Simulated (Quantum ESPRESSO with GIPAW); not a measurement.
# Alloying and the 43Ca line: CaF2 to Ba7CaF16

Ordered cells of 24 atoms, built on the structure of CaF2, stand for the alloy; x is the share of Ca sites taken by Ba. GIPAW with PBEsol and plane-wave PAW files from pslibrary 1.0.0 recipes (Ca spn, F n, Ba spn), cutoffs 55 and 330 Ry, a 2×2×2 mesh in every shielding run (Quantum ESPRESSO with GIPAW, a patched development version), without spin-orbit coupling. Atoms and cell are relaxed in pw.x for each member. The cells were built for this series from an entry of the Crystallography Open Database, taken as a prototype, and need not be stable phases. Of the 14 members planned, 6 did not finish or missed the checks on convergence and the f-sum rule, and are not shown. The shielding is averaged over all Ca atoms of a cell. Members without Ca are not listed.

```
    cell  space group      x  mean bond at Ca (Å)  spread over Ca sites (ppm)  mean σ_iso of Ca (ppm)
    CaF2        Fm-3m  0.000                2.342                         0.0                  1117.1
BaCa7F16        Fm-3m  0.125                2.365                         9.4                  1125.2
 BaCa3F8        Pm-3m  0.250                2.390                         0.0                  1136.6
  BaCaF4       P4/mmm  0.500                2.418                         0.0                  1151.0
  BaCaF4        Fd-3m  0.500                2.428                         0.0                  1146.9
 Ba3CaF8        Pm-3m  0.750                2.442                         0.0                       ?
Ba7CaF16        Fm-3m  0.875                2.472                         0.0                  1168.1
```

**Task.** Fit mean σ_iso of Ca against x, the share of Ca sites taken by Ba; judge whether a straight line is enough, and predict the withheld row (x = 0.750).

1. The 6 known rows give Σx = 2.250, Σy = 6844.9, Σx² = 1.343750 and Σxy = 2595.8375.

2. Slope b = (nΣxy − ΣxΣy)/(nΣx² − (Σx)²) = 58.000 and intercept a = (Σy − bΣx)/n = 1119.07 ppm.

3. Residuals y − a − bx, in the order of the table: -2.0, -1.1, +3.0, +2.9, -1.2, -1.7 ppm; r.m.s. 2.1 ppm, R² = 0.984. They bend, and a quadratic term takes much of them away: y = 1117.2189 + 73.82772 x − 18.25179 x², r.m.s. 1.6 ppm.

4. At x = 0.750, inside the fitted range, the line gives 1162.6 ppm and the parabola 1162.3 ppm.

5. The run gives 1163.6 ppm. The line misses by -1.0 ppm, the parabola by -1.3 ppm; that is within twice the r.m.s. of the parabola. Verdict: the parabola fits better, but on this row the two forms can't be told apart.

The term in x² is a bowing: halfway between x = 0 and 0.875 the parabola lies 3.5 ppm above the straight chord between those ends. Two arrangements at the same x differ by up to 4.1 ppm, which no function of x can follow. Within one cell the sites spread over as much as 9.4 ppm: a random alloy shows a broad or split line, which the quadrupolar coupling of this nucleus may widen much more. The macroscopic shape term is left out. It is common to all sites of a cell; for a sphere, judged roughly from the xx and yy parts of the valence susceptibility, it lies between 8.2 and 9.1 ppm in these runs.

Measured cost of this study's runs, whether or not they are used above (PBEsol, 24 atoms, k-mesh 2×2×2, cutoff 55 Ry), on shared hosts:

| program | run | formula | hardware | runs | wall time |
| --- | --- | --- | --- | --- | --- |
| Quantum ESPRESSO's pw.x | SCF | BaF2 | 4 MPI ranks of Arm Neoverse N1 | 1 | 3.8 min |
| Quantum ESPRESSO's gipaw.x | NMR shieldings | BaF2 | 4 MPI ranks of Arm Neoverse N1 | 1 | 33 min |
| Quantum ESPRESSO's pw.x | cell relaxation | Ba7CaF16 | 4 MPI ranks of Arm Neoverse V2 | 1 | 22 min |
| Quantum ESPRESSO's pw.x | SCF | Ba7CaF16 | 4 MPI ranks of Arm Neoverse V2 | 1 | 2.2 min |
| Quantum ESPRESSO's gipaw.x | NMR shieldings | Ba7CaF16 | 4 MPI ranks of Arm Neoverse V2 | 1 | 23 min |
| Quantum ESPRESSO's pw.x | cell relaxation | various | 4 MPI ranks of Arm Neoverse V1 | 5 | 10 to 26 min each |
| Quantum ESPRESSO's pw.x | SCF | various | 4 MPI ranks of Arm Neoverse V1 | 5 | 2.7 to 3.6 min each |
| Quantum ESPRESSO's gipaw.x | NMR shieldings | various | 4 MPI ranks of Arm Neoverse V1 | 5 | 19 to 37 min each |
| Quantum ESPRESSO's pw.x | cell relaxation | BaCaF4 | 4 MPI ranks of AMD EPYC 9B45 (Zen 5) | 1 | 11 min |
| Quantum ESPRESSO's pw.x | SCF | BaCaF4 | 4 MPI ranks of AMD EPYC 9B45 (Zen 5) | 1 | 86 s |
| Quantum ESPRESSO's gipaw.x | NMR shieldings | BaCaF4 | 4 MPI ranks of AMD EPYC 9B45 (Zen 5) | 1 | 12 min |

Each time is that of one step. Some steps read the files of earlier runs, which need not all be listed here.

[Logs are printed without paths, hosts, clocks, repeated set-up lines and the standing remarks that a program may print on its own settings, such as how far it seeks lower states.]

[Hosts, paths, dates, database ids (printed as entryN), source tags and the programs' standing remarks are cut or masked in the printed files.]

[This study's Quantum ESPRESSO runs used a patched development version (8.0dev).]
